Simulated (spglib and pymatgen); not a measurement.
Space group Pnma (No. 62); a = 13.5232 Å, b = 7.8877 Å, c = 6.3045 Å, α = β = γ = 90.00°

```json
[
 {"atom": "Y", "site": "4a", "symmetry": "-1", "x": "0.0000", "y": "0.0000", "z": "0.0000"},
 {"atom": "Y", "site": "4c", "symmetry": ".m.", "x": "0.2337", "y": "0.7500", "z": "0.4951"},
 {"atom": "Zn", "site": "4c", "symmetry": ".m.", "x": "0.0920", "y": "0.2500", "z": "0.4115"},
 {"atom": "S", "site": "4c", "symmetry": ".m.", "x": "0.0904", "y": "0.2500", "z": "0.7738"},
 {"atom": "S", "site": "4c", "symmetry": ".m.", "x": "0.4314", "y": "0.2500", "z": "0.2411"},
 {"atom": "S", "site": "8d", "symmetry": "1", "x": "0.1678", "y": "0.0154", "z": "0.2462"}
]
```

All S atoms are moved by 0.15 Å along [100], the rest is kept.

Which space group has the crystal after this change?

Orthorhombic, point group mm2 (order 4, from 8), Pearson symbol oP28. Geometry alone; nothing is said of energy. Sites in one of the equivalent settings:

Space group Pmc2₁ (No. 26); a = 7.8877 Å, b = 6.3045 Å, c = 13.5232 Å, α = 90.00°, β = 90.00°, γ = 90.00°

| atom | site | symmetry | x | y | z |
|---|---|---|---|---|---|
| Y | 4c | 1 | 0.2500 | 0.2500 | 0.5000 |
| Y | 2a | m.. | 0.0000 | 0.2549 | 0.2337 |
| Y | 2b | m.. | 0.5000 | 0.2451 | 0.7663 |
| Zn | 2a | m.. | 0.0000 | 0.1615 | 0.9080 |
| Zn | 2b | m.. | 0.5000 | 0.3385 | 0.0920 |
| S | 2a | m.. | 0.0000 | 0.4762 | 0.4207 |
| S | 2b | m.. | 0.5000 | 0.0238 | 0.6015 |
| S | 2a | m.. | 0.0000 | 0.0089 | 0.0797 |
| S | 2b | m.. | 0.5000 | 0.5089 | 0.4424 |
| S | 4c | 1 | 0.2346 | 0.0038 | 0.3433 |
| S | 4c | 1 | 0.2654 | 0.5038 | 0.1789 |

The structure is the DFT-relaxed one (GGA, GGA+U or r2SCAN) of Materials Project entry mp-1194113. (spglib and pymatgen; tolerance 0.01 Å.)
